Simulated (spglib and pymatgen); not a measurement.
# EuClF in P4/nmm

Space group P4/nmm, origin choice 1 (No. 129); a = b = 4.0837 Å, c = 6.9785 Å, α = β = γ = 90.00°

```
atom  site  symmetry       x       y       z
----  ----  --------  ------  ------  ------
Eu      2c       4mm  0.5000  0.0000  0.2060
Cl      2c       4mm  0.0000  0.5000  0.3550
F       2a      -4m2  0.0000  0.0000  0.0000
```

**Question.** Describe the stacking of atomic layers parallel to (001) and the surface mesh of an ideal cut.

**Answer.** Surface mesh 4.084 Å × 4.084 Å, angle 90.0°, area 16.68 Å². The stacking repeats (up to a lateral shift) every 6.979 Å. Layers (atoms within 0.1 Å grouped), per mesh:

| layer | height (Å) | atoms | gap to next (Å) |
|---|---|---|---|
| 1 | 0.00 | Cl | 1.04 |
| 2 | 1.04 | Eu | 1.44 |
| 3 | 2.48 | F2 | 1.44 |
| 4 | 3.91 | Eu | 1.04 |
| 5 | 4.95 | Cl | 2.02 |

The structure is the DFT-relaxed one (GGA, GGA+U or r2SCAN) of Materials Project entry mp-556382. Worked out with spglib and pymatgen to 0.01 Å.
